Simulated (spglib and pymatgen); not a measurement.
## TmCoSn: a form to analyse

Given:

```yaml
crystal:
  lattice:
    - [7.10765, 0.00000, 0.00000]
    - [0.00000, 4.48971, 0.00000]
    - [0.00000, 0.00000, 7.43512]
  atoms:
    - { symbol: Tm, position: [0.98585, 0.25000, 0.79188] }
    - { symbol: Tm, position: [0.01415, 0.75000, 0.20812] }
    - { symbol: Tm, position: [0.51415, 0.75000, 0.29188] }
    - { symbol: Tm, position: [0.48585, 0.25000, 0.70812] }
    - { symbol: Co, position: [0.15583, 0.25000, 0.43699] }
    - { symbol: Co, position: [0.84417, 0.75000, 0.56301] }
    - { symbol: Co, position: [0.34417, 0.75000, 0.93699] }
    - { symbol: Co, position: [0.65583, 0.25000, 0.06301] }
    - { symbol: Sn, position: [0.78942, 0.25000, 0.39642] }
    - { symbol: Sn, position: [0.21058, 0.75000, 0.60358] }
    - { symbol: Sn, position: [0.71058, 0.75000, 0.89642] }
    - { symbol: Sn, position: [0.28942, 0.25000, 0.10358] }
```

Question: Determine the space group and list the independent atoms.

Answer: Orthorhombic, point group mmm, Pearson symbol oP12; the primitive cell holds 12 atoms. Sites, in one of the equivalent choices of origin:

Space group Pnma (No. 62); a = 7.1076 Å, b = 4.4897 Å, c = 7.4351 Å, α = β = γ = 90.00°

| atom | site | symmetry | x | y | z |
|---|---|---|---|---|---|
| Tm | 4c | .m. | 0.0141 | 0.7500 | 0.2081 |
| Co | 4c | .m. | 0.1558 | 0.2500 | 0.4370 |
| Sn | 4c | .m. | 0.2894 | 0.2500 | 0.1036 |

The structure is the DFT-relaxed one (GGA, GGA+U or r2SCAN) of Materials Project entry mp-1103069. Analysis: spglib and pymatgen, 0.01 Å.
